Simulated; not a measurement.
# (InP)1(ZnTe)3 [001] superlattice, started as zinc blende: from the cell to its phonons

Aim: the phonons of (InP)1(ZnTe)3 [001] superlattice, started as zinc blende at a cell relaxed beforehand at this level.

Program: an electronic-structure code. Level of theory: DFT LDA, scalar-relativistic, plane waves, PAW. Results are calculated unless marked as measured.

The structure was built from a prototype and need not be the compound's stable phase.

## 1. Starting point

It takes space group Pmm2 (No. 25, orthorhombic). Conventional cell: a = 4.186 Å, b = 4.208 Å, c = 11.966 Å, α = 90.00°, β = 90.00°, γ = 90.00°. Nearest to In lie 2 P at 2.50 Å and 2 Te at 2.82 Å. P has 2 Zn at 2.36 Å and 2 In at 2.50 Å nearest. Te has 4 Zn at 2.57 to 2.62 Å nearest. Te has 4 Zn at 2.57 to 2.61 Å nearest. Nearest to Te lie 2 Zn at 2.60 Å and 2 In at 2.82 Å. Nearest to Zn lie 2 P at 2.36 Å and 2 Te at 2.62 Å. Farther neighbours and most contacts between anions are not listed.

## 2. Zone-centre response

The cell comes from relaxations at this level that are not shown. The zone centre is the only wavevector solved here; it holds the modes that light can see, as far as symmetry allows. No field response is asked.

File input.yaml:

```yaml
crystal:
  lattice:
    - [2.975429081, 2.975429081, 0.0]
    - [-2.9597027655, 2.9597027655, 0.0]
    - [0.0, 0.0, 11.9664622369]
  atoms:
    - { symbol: In, position: [0.0, 0.0, 0.0299537631] }
    - { symbol: P, position: [0.5, 0.0, 0.1431695245] }
    - { symbol: Te, position: [0.0, 0.5, 0.3661068645] }
    - { symbol: Te, position: [0.5, 0.0, 0.6191987323] }
    - { symbol: Te, position: [0.0, 0.5, 0.8719095694] }
    - { symbol: Zn, position: [0.5, 0.5, 0.2351479791] }
    - { symbol: Zn, position: [0.0, 0.0, 0.4903331657] }
    - { symbol: Zn, position: [0.5, 0.5, 0.7441804014] }
kpoints:
  mp_grid: { grid: [8, 8, 2] }
hamiltonian:
  xc: lda
scf:
  occupations: { method: fixed }
output:
  eigenvalues: true
phonons:
  method: dfpt
```

Started as:

```bash
dft run input.yaml --threads 8 --pin off --max-ram 14336MiB --backend cpu --events-out ev --progress --plain --runs-dir out
```

Numbers of over 12 decimals in the logs are rounded to 6 here.

The program printed:

```text
Engine: dft, x86_64-unknown-linux-gnu
Pseudopotentials: kind: paw
Pseudopotential: In, paw, valence charge 13, recommended cutoff 420 eV (normal), In.paw
Pseudopotential: P, paw, valence charge 5, recommended cutoff 420 eV (normal), P.paw
Pseudopotential: Te, paw, valence charge 16, recommended cutoff 420 eV (normal), Te.paw
Pseudopotential: Zn, paw, valence charge 12, recommended cutoff 420 eV (normal), Zn.paw
Functional definition: SPW92
  exchange = slater_x
  correlation = pw_c
Crystal: 8 atoms, lattice volume = 210.763 Å³
Basis set: ecut = 420 eV, 4073 PW (Γ), exchange–correlation on 60×60×160 points (8 copies of the dense FFT grid, shifted against one another)
Bands: 62, of which v1, the nominal top of the filled ones, is band 51 counted from 1 (50 counted from 0)
Symmetry: 4 space group operations
k-points: 68 of 128 (irreducible under 1 space group operation, time reversal used)
Non-local potential: In, projectors of the file, l = 0: 2, l = 1: 2, l = 2: 2, l = 3: 2
Non-local potential: P, projectors of the file, l = 0: 2, l = 1: 2, l = 2: 2
Non-local potential: Te, projectors of the file, l = 0: 2, l = 1: 2, l = 2: 2, l = 3: 2
Non-local potential: Zn, projectors of the file, l = 0: 2, l = 1: 2, l = 2: 3, l = 3: 1
PAW form: soft (Blöchl's): semilocal exchange-correlation on the pseudo side does not see the compensation charge
PAW frozen core: In, regenerated for the run's functional, and the local potential with it (the file was generated under x = pbe(κ = 0.804, μ = 0.219515), c = pbe(β = 0.066725))
PAW frozen core: P, regenerated for the run's functional, and the local potential with it (the file was generated under x = pbe(κ = 0.804, μ = 0.219515), c = pbe(β = 0.066725))
PAW frozen core: Te, regenerated for the run's functional, and the local potential with it (the file was generated under x = pbe(κ = 0.804, μ = 0.219515), c = pbe(β = 0.066725))
PAW frozen core: Zn, regenerated for the run's functional, and the local potential with it (the file was generated under x = pbe(κ = 0.804, μ = 0.219515), c = pbe(β = 0.066725))
PAW one-centre angular grid: In, 590 points (default); XC on 64 Gauss nodes
PAW one-centre angular grid: P, 110 points (default); XC on 64 Gauss nodes
PAW one-centre angular grid: Te, 590 points (default); XC on 64 Gauss nodes
PAW one-centre angular grid: Zn, 590 points (default); XC on 64 Gauss nodes
Initial density: superposition of atomic densities (neutral atoms: chi_scale 0, normalization atom), corrected by the library's trained network
Initial wavefunctions: pseudopotential atomic-orbital guess
Functional: x = slater, c = lda
SCF iter   1: F=—  HF=-36406.112628 eV  |F-HF|=—  |Δ(HF+E_count)|=         —  Δρ=5.96e-3  dr2=9.27e-2  ethr=1.77e-3  ⟨swp⟩=5.4  Hψ=15481  notcnv=0  defer=581
preconditioner: auto → Resta (q_TF=auto, 2.417 Å⁻¹)  ε∞=4.8  [insulator: Δε(μ)=0.906 eV  Ē_g=11.109 eV  n_scr=56 (ndim 8)  ℏωp=21.7 eV  f_vac=0.065  ε∞_Penn≈4.8]
SCF iter   2: F=—  HF=-36406.089581 eV  |F-HF|=—  |Δ(HF+E_count)|=   2.30e-2  Δρ=2.57e-3  dr2=1.17e-2  ethr=9.09e-5  ⟨swp⟩=2.6  Hψ=5939  notcnv=0  defer=612
SCF iter   3: F=—  HF=-36406.087348 eV  |F-HF|=—  |Δ(HF+E_count)|=   2.23e-3  Δρ=1.29e-3  dr2=1.94e-3  ethr=1.15e-5  ⟨swp⟩=3.0  Hψ=6565  notcnv=0  defer=612
SCF iter   4: F=—  HF=-36406.086826 eV  |F-HF|=—  |Δ(HF+E_count)|=   5.22e-4  Δρ=4.36e-4  dr2=3.78e-4  ethr=1.90e-6  ⟨swp⟩=2.0  Hψ=5834  notcnv=0  defer=612
SCF iter   5: F=—  HF=-36406.086746 eV  |F-HF|=—  |Δ(HF+E_count)|=   8.04e-5  Δρ=1.37e-4  dr2=5.04e-5  ethr=3.71e-7  ⟨swp⟩=2.0  Hψ=5694  notcnv=0  defer=604
SCF iter   6: F=—  HF=-36406.086753 eV  |F-HF|=—  |Δ(HF+E_count)|=   7.00e-6  Δρ=4.48e-5  dr2=7.15e-6  ethr=4.94e-8  ⟨swp⟩=2.0  Hψ=5006  notcnv=0  defer=592
SCF iter   7: F=—  HF=-36406.086753 eV  |F-HF|=—  |Δ(HF+E_count)|=   3.70e-7  Δρ=4.78e-5  dr2=3.14e-6  ethr=7.01e-9  ⟨swp⟩=2.0  Hψ=6076  notcnv=0  defer=590
SCF iter   8: F=—  HF=-36406.086751 eV  |F-HF|=—  |Δ(HF+E_count)|=   1.52e-6  Δρ=8.37e-6  dr2=1.85e-7  ethr=3.07e-9  ⟨swp⟩=2.0  Hψ=5703  notcnv=0  defer=590
SCF iter   9: F=—  HF=-36406.086751 eV  |F-HF|=—  |Δ(HF+E_count)|=   1.77e-8  Δρ=2.78e-6  dr2=1.88e-8  ethr=1.81e-10  ⟨swp⟩=2.0  Hψ=7325  notcnv=0  defer=590
SCF iter  10: F=—  HF=-36406.086751 eV  |F-HF|=—  |Δ(HF+E_count)|=  1.75e-10  Δρ=9.75e-7  dr2=2.50e-9  ethr=1.84e-11  ⟨swp⟩=2.0  Hψ=7337  notcnv=0  defer=590
SCF iter  11: F=—  HF=-36406.086751 eV  |F-HF|=—  |Δ(HF+E_count)|=  5.46e-10  Δρ=3.26e-7  dr2=3.82e-10  ethr=2.45e-12  ⟨swp⟩=2.0  Hψ=6322  notcnv=0  defer=590
SCF iter  12: F=-36406.086751 eV  HF=-36406.086751 eV  |F-HF|=5.82e-11  |Δ(HF+E_count)|=  5.09e-11  Δρ=1.68e-7  dr2=7.16e-11  ethr=1.00e-12  ⟨swp⟩=18.6  Hψ=30913  notcnv=0
SCF 1 converged in 12 iterations: F = -36406.086751 eV  dr2 = 7.16e-11
  greatest PAW one-centre occupation: 0.999 electrons in one spin orbital (limit 2), on the Te atom at site 4 (counted from 0), in its partial waves of l = 2
DFPT response loops at Γ: preconditioner auto → Resta (q_TF=auto, 2.417 Å⁻¹)  ε∞=8.1 (no band partly filled); β = 1.00, the filter's whole step (`scf.mixing.beta` (0.50) is not read by the response loops at its default; to damp them type it under 1.00, their step now; it binds the ground state too); Broyden in place of MSR1
SCF converged after 12 iterations
Free energy (F): -36406.086751 eV
Harris-Foulkes:  -36406.086751 eV  (|F-HF|=5.82e-11)
Internal energy: -36406.086751 eV  (E = F + TS)
E sigma→0 (E₀):  -36406.086751 eV
Fermi energy:    7.401950 eV
--- Per-component energies (eV) ---
  E_band       = -847.529880
  E_kinetic    = 1257.349827
  E_local      = -11565.233762  (includes V_loc(G=0)·N_el)
  E_nonlocal   = 1338.951595
  E_hartree    = 5705.578139
  E_xc         = -1054.305710
  E_vxc        = -639.048064  (∫ρ·V_xc dr)
  E_paw        = -23352.767459  (= ΣΔE_a)
  E_vpaw       = -2650.703903  (= ΣTr[D̂ρ^β])
  E_aug_tail   = -0.001617  (compensation charges beyond the density's cutoff)
  E_ewald      = -8742.767060
  E_core_change = 7.109295  (= ΣΔE_core)
  E_smearing   = -0.000000  (= −TS)
  E_closure    = 0.000000  (closes the sum)
  Σ components = -36406.086751   (vs F -36406.086751, Δ=0.00e0)
--- Band table (eV; the first three rows and the last of 68) ---
  k-point 0: bands = [... 47 lower, 6.0175, 7.3052, 7.3833, 7.4019, 8.3053, 9.2942, 9.4197, 9.8077, ... 7 higher]
  k-point 1: bands = [... 47 lower, 6.6232, 6.6992, 7.0271, 7.0329, 9.0372, 9.3659, 9.6687, 9.7648, ... 7 higher]
  k-point 2: bands = [... 47 lower, 6.0698, 6.3178, 7.0381, 7.3386, 8.9418, 9.4834, 10.0768, 10.1853, ... 7 higher]
  k-point 67: bands = [... 47 lower, 4.6467, 4.8393, 5.0872, 5.1674, 9.4208, 9.4750, 10.1539, 10.1868, ... 7 higher]
--- Phonons (Γ-DFPT): 16 representative perturbations + reference, on 68 of 128 k-points (Σ response iterations 64) ---
  k mesh reduced under 1 symmetry operation, with k and −k counted as one. Each operation leaves every solved perturbation unchanged. A smaller set is not used because it would not reduce the number of displacements times k-points to solve
  ASR residual: 1.362e-4 → 0.000e0 eV/Å²; symmetrization residual: 4.173e-5 eV/Å²
  ASR residual per site (eV/Å²): 4.04e-5 1.36e-4 2.82e-5 2.99e-5 1.78e-5 1.26e-4 5.26e-5 1.03e-4
  Γ frequencies (cm⁻¹): 0.00 0.00 0.00 43.87 44.02 48.07 51.11 65.16 65.76 94.11 104.50 144.20 160.97 173.65 175.91 180.26 181.58 195.77 195.91 199.95 202.94 295.73 312.07 337.46
  non-analytic LO–TO correction: not included (Born effective charges unavailable; polar crystals: no LO–TO splitting at Γ)
```

Run time: 4 min. Hardware: 8 threads of Intel Xeon Platinum 8259CL at 2.50GHz (Skylake/Cascade Lake), shared host; peak memory 3.4 GiB.

The column dr2 measures how far the density is from self-consistency, as an energy; F and HF (Harris–Foulkes) agree once it is small.

This step gave:

| Property | Result |
| --- | --- |
| gap on the k-mesh | 0.9034 eV |
| volume per atom | 26.35 Å³ |
| sum-rule residual before enforcement | 1.36e-4 eV/Å² |
| point group | mm2 |
| highest optical mode at the zone centre (no LO-TO term) | 337.5 cm⁻¹ |
| lowest optical zone-centre mode | 43.87 cm⁻¹ |

Without the LO-TO term. Patterns of degenerate modes are one choice out of their space. Modes at Γ, with each element's share of the kinetic energy:

```
mode  frequency (cm⁻¹)  symmetry  In %  P %  Te %  Zn %
   1               0.0  acoustic    16    4    53    27
   2               0.0  acoustic    16    4    53    27
   3               0.0  acoustic    16    4    53    27
   4              43.9        B2    14    3    48    34
   5              44.0        B1    33    1    49    18
   6              48.1        B2     4    1    54    41
   7              51.1        B1     1    0    59    40
   8              65.2        B2    49    8    28    15
   9              65.8        B1     5   20     8    67
  10              94.1        A1    21    1    62    16
  11             104.5        A1    11    5    51    32
  12             144.2        B1    46    0    54     0
  13             161.0        A1    15    4    71    10
  14             173.7        B2     0    0    39    61
  15             175.9        B2     0    0    41    59
  16             180.3        A1    22    0     3    74
  17             181.6        B2     0    0    38    62
  18             195.8        A1     0    1    30    69
  19             195.9        B1     0    0    40    60
  20             199.9        B1     0    0    37    63
  21             202.9        A1     4    0    28    68
  22             295.7        A1     9   85     0     5
  23             312.1        B1     0   75     0    25
  24             337.5        B2    16   83     0     0
```

Displacements in mode 4 (43.9 cm⁻¹), the largest set to 1:
```
In1 -0.58 -0.58  0.00
P2  -0.55 -0.55  0.00
Te3 -0.57 -0.57  0.00
Te4  0.17  0.17  0.00
Te5  0.84  0.84  0.00
Zn6 -0.66 -0.66  0.00
Zn7  0.11  0.11  0.00
Zn8  1.00  1.00  0.00
```

Displacements in mode 24 (337.5 cm⁻¹), the largest set to 1:
```
In1 -0.23 -0.23  0.00
P2   1.00  1.00  0.00
Te3 -0.01 -0.01  0.00
Te4  0.00  0.00  0.00
Te5  0.00  0.00  0.00
Zn6 -0.03 -0.03  0.00
Zn7 -0.01 -0.01  0.00
Zn8  0.00  0.00  0.00
```

Before it was imposed, the acoustic sum rule was missed by 1.4e-4 eV/Å². Small misses are needed for a sound result but don't prove that mesh and cutoff are converged. The lowest optical mode is real, 43.9 cm⁻¹.

## 3. Isotope substitution, element In, natural mass 114.818 amu

An isotope changes the mass and not the force constants, so no new electronic calculation is needed; the shifts show which modes move this element.

The same force constants with the mass of In changed from 114.818 to 112.904 u (phonopy, no LO-TO term). Both lists are sorted by frequency; levels can cross, so a row need not hold one and the same mode. Modes under 3 cm⁻¹ are left out. Isotope shifts, by row:

```
    q  rank  natural mass (cm⁻¹)  changed mass (cm⁻¹)
0 0 0     4                43.87                43.92
0 0 0     5                44.02                44.14
0 0 0     6                48.07                48.09
0 0 0     7                51.11                51.12
0 0 0     8                65.16                65.43
0 0 0     9                65.76                65.78
0 0 0    10                94.11                94.28
0 0 0    11                104.5                104.6
0 0 0    12                144.2                144.8
0 0 0    13                  161                161.2
0 0 0    14                173.7                173.7
0 0 0    15                175.9                175.9
0 0 0    16                180.3                180.6
0 0 0    17                181.6                181.6
0 0 0    18                195.8                195.8
0 0 0    19                195.9                195.9
0 0 0    20                199.9                199.9
0 0 0    21                202.9                  203
0 0 0    22                295.7                  296
0 0 0    23                312.1                312.1
0 0 0    24                337.5                337.9
```

A mode of this element alone would shift by +0.84 %. The highest zone-centre frequency without the field goes from 337.5 to 337.9 cm⁻¹ (+0.1 %). The product of the frequency ratios over all optical modes at Γ is 1.021; the product rule, (m/m′)^(3k/2) (M′/M)^(3/2) with k = 1 such atoms and M the mass of the cell, gives 1.021.

## 4. Isotope substitution, element Te, natural mass 127.6 amu

The same for Te, from 127.60 to 129.91 u.

The same force constants with the mass of Te changed from 127.600 to 129.906 u (phonopy, no LO-TO term). Both lists are sorted by frequency; levels can cross, so a row need not hold one and the same mode. Modes under 3 cm⁻¹ are left out. Isotope shifts, by row:

```
    q  rank  natural mass (cm⁻¹)  changed mass (cm⁻¹)
0 0 0     4                43.87                43.67
0 0 0     5                44.02                43.83
0 0 0     6                48.07                47.84
0 0 0     7                51.11                50.84
0 0 0     8                65.16                   65
0 0 0     9                65.76                65.71
0 0 0    10                94.11                93.59
0 0 0    11                104.5                  104
0 0 0    12                144.2                143.5
0 0 0    13                  161                159.9
0 0 0    14                173.7                173.1
0 0 0    15                175.9                175.3
0 0 0    16                180.3                180.2
0 0 0    17                181.6                  181
0 0 0    18                195.8                195.2
0 0 0    19                195.9                195.2
0 0 0    20                199.9                199.3
0 0 0    21                202.9                202.4
0 0 0    22                295.7                295.7
0 0 0    23                312.1                312.1
0 0 0    24                337.5                337.4
```

A mode of this element alone would shift by -0.89 %. The highest zone-centre frequency without the field goes from 337.5 to 337.4 cm⁻¹ (-0.0 %). The product of the frequency ratios over all optical modes at Γ is 0.936; the product rule, (m/m′)^(3k/2) (M′/M)^(3/2) with k = 3 such atoms and M the mass of the cell, gives 0.936.

## 5. Isotope substitution, element Zn, natural mass 65.38 amu

The same for Zn, from 65.38 to 67.92 u.

The same force constants with the mass of Zn changed from 65.380 to 67.925 u (phonopy, no LO-TO term). Both lists are sorted by frequency; levels can cross, so a row need not hold one and the same mode. Modes under 3 cm⁻¹ are left out. Isotope shifts, by row:

```
    q  rank  natural mass (cm⁻¹)  changed mass (cm⁻¹)
0 0 0     4                43.87                43.58
0 0 0     5                44.02                43.86
0 0 0     6                48.07                47.69
0 0 0     7                51.11                50.72
0 0 0     8                65.16                64.92
0 0 0     9                65.76                64.97
0 0 0    10                94.11                93.82
0 0 0    11                104.5                103.8
0 0 0    12                144.2                144.2
0 0 0    13                  161                160.6
0 0 0    14                173.7                171.6
0 0 0    15                175.9                173.9
0 0 0    16                180.3                177.7
0 0 0    17                181.6                179.5
0 0 0    18                195.8                193.2
0 0 0    19                195.9                193.7
0 0 0    20                199.9                197.6
0 0 0    21                202.9                200.4
0 0 0    22                295.7                295.5
0 0 0    23                312.1                310.6
0 0 0    24                337.5                337.4
```

A mode of this element alone would shift by -1.89 %. The highest zone-centre frequency without the field goes from 337.5 to 337.4 cm⁻¹ (-0.0 %). The product of the frequency ratios over all optical modes at Γ is 0.855; the product rule, (m/m′)^(3k/2) (M′/M)^(3/2) with k = 3 such atoms and M the mass of the cell, gives 0.855.

## 6. Summary of results

| Property | Result |
| --- | --- |
| space group (within 0.01 Å) | Pmm2 |
| volume per atom | 26.3 Å³ |
| gap on the k-mesh | 0.903 eV |
| highest optical mode at the zone centre (no LO-TO term) | 337 cm⁻¹ |
| lowest optical zone-centre mode | 43.9 cm⁻¹ |
| imaginary modes at Γ (the only wavevector solved) | none |

In words: The structure is stable against zone-centre distortions, since no mode there is imaginary; other wavevectors were not solved, so zone-boundary instabilities are untested. Without the field, the optical modes at Γ span 44 to 337 cm⁻¹. No dispersion was computed. The highest mode in this list at Γ, 337.5 cm⁻¹, is mostly motion of P (83 % of the kinetic energy). Spin-orbit coupling is left out, which can matter for the heavy elements here. The starting cell was built on a prototype and not taken from a measurement, so the phase need not exist. These are harmonic frequencies at zero temperature: anharmonic shifts, linewidths and thermal expansion are left out.

[Logs are printed without paths, hosts, clocks, repeated set-up lines and the standing remarks that a program may print on its own settings, such as how far it seeks lower states.]

[Hosts, paths, dates, database ids (printed as entryN), source tags and the programs' standing remarks are cut or masked in the printed files.]
